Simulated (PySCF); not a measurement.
Gas-phase reaction: 2 SiCl4 + SiF2 ⇌ SiCl2F2 + 2 SiCl3

Method: PySCF energies (xtb for GFN2) plus ideal-gas RRHO corrections (1 bar). † marks an energy on the PBE0/def2-TZVP geometry and frequencies; other levels use their own. CCSD(T) freezes the core. 6-31G* has spherical d functions here. Open shells (unrestricted): SiCl3 (multiplicity 2); the rest are closed-shell singlets. GFN2 has no spin-polarisation term. CCSD(T) isn't extrapolated to the basis-set limit.

| level | ΔH°(298 K), kJ |
|---|---|
| CCSD(T)/def2-SVP† | 181 |
| GFN2-xTB | [?] |
| HF/6-31G* | 82 |
| HF/def2-TZVP† | [?] |
| PBE/def2-TZVP† | 140 |
| PBE0/def2-QZVP† | [?] |
| ωB97M-V/def2-TZVP† | 194 |

Question: Fill in the missing entries.

Answer: 
- GFN2-xTB, ΔH°(298 K), kJ: 164
- HF/def2-TZVP†, ΔH°(298 K), kJ: 83
- PBE0/def2-QZVP†, ΔH°(298 K), kJ: 137
